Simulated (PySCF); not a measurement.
Gas-phase reaction: GeH₄ + GeH₂ ⇌ Ge₂H₆

Method: PySCF energies plus ideal-gas RRHO corrections (1 bar). † marks an energy on the PBE0/def2-TZVP geometry and frequencies; other levels use their own. MP2 and CCSD(T) freeze the core. All species are closed-shell singlets. Ge: all electrons, no relativistic terms. GeH₂: computed as isolated molecules; such fragments, hydroxides, amides, oligomers or adducts are transient or little studied in the gas. MP2 isn't extrapolated to the basis-set limit; its ΔH°(298 K) is -195.7 kJ in def2-SVP and -208.7 kJ in def2-TZVPP. CCSD(T) isn't extrapolated to the basis-set limit; its ΔH°(298 K) is -177.4 kJ in def2-SVP and -193.4 kJ in def2-TZVPP. The harmonic model lacks anharmonicity and excited electronic states, which grow with temperature; levels with a mode under 35 cm⁻¹ are left out. Internal rotation in Ge₂H₆ is treated as a harmonic vibration of one conformer, which makes the entropy rough.

| level | ΔE electronic, kJ | ΔH°(298 K), kJ | ΔS°(298 K), J/K | ΔG°(1000 K), kJ |
|---|---|---|---|---|
| CCSD(T)/def2-SVP† | -188 | -177 | -138 | -45 |
| MP2/def2-SVP† | -206 | -196 | -138 | -63 |
| PBE/def2-SVP | -199 | -188 | -137 | -57 |
| PBE0/def2-SVP† | -208 | -197 | -138 | -64 |
| LDA/def2-TZVP† | -238 | -227 | -138 | -94 |
| ωB97X-V/def2-TZVP† | -204 | -194 | -138 | -61 |
ΔH° is lowest at LDA/def2-TZVP† and highest at CCSD(T)/def2-SVP†. No reference value is set beside these.
